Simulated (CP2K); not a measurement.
Consider methoxyacetylene at its PBE geometry (Å).

```xyz
8

C     1.9300    0.0147    0.8706
C     0.9330   -0.3977    0.3165
O    -0.1179   -0.8975   -0.2839
C    -1.1929    0.0647   -0.5189
H     2.8102    0.3749    1.3559
H    -0.8303    0.8769   -1.1620
H    -1.9847   -0.5007   -1.0183
H    -1.5474    0.4646    0.4401
```

Method: CP2K XAS_TDP, all-electron GAPW, PBEh(45%), aug-cc-pVDZ, TDA, no relativity.

Where do the O K-edge lines lie, and how strong are they?

Leading lines: O3 532.02 eV. The leading line of an atom is its first one with 35 % of the strongest within 2.5 eV of its lowest line over the strength cut. 

The first six lines of each atom with a strength over 0.0015:

| atom | energy (eV) | states | strength, one atom |
| --- | --- | --- | --- |
| O3 (bonded to 2 C) | 532.02 | 1 | 0.0183 |
|  | 532.90 | 1 | 0.0122 |
|  | 533.67 | 1 | 0.0091 |
|  | 533.69 | 1 | 0.0133 |
|  | 534.09 | 1 | 0.0080 |
|  | 534.54 | 1 | 0.0050 |

Lines are vertical, at one geometry, with no vibrational structure. Without a correction of the core level, line positions, and the gaps between valence and Rydberg lines, follow the share of exact exchange. At this level such K lines come out 3 to 6 eV under measured ones. These values hold no scalar relativity, about 0.4 eV for O 1s. Rydberg lines, and the discretised continuum above threshold, depend on the basis and the box.

Cost of the run (CP2K, core-level spectrum, PBEh(45%), all-electron, C3H4O, 8 atoms, basis aug-cc-pVDZ): 13 s of wall time on 2 threads of Arm Neoverse V1, shared host.

[Banner, clock and machine lines of the logs are left out without a mark of their own.]

[Logs are printed without paths, hosts, clocks, repeated set-up lines and the standing remarks that a program may print on its own settings, such as how far it seeks lower states.]

[Hosts, paths, dates, database ids (printed as entryN), source tags and the programs' standing remarks are cut or masked in the printed files.]
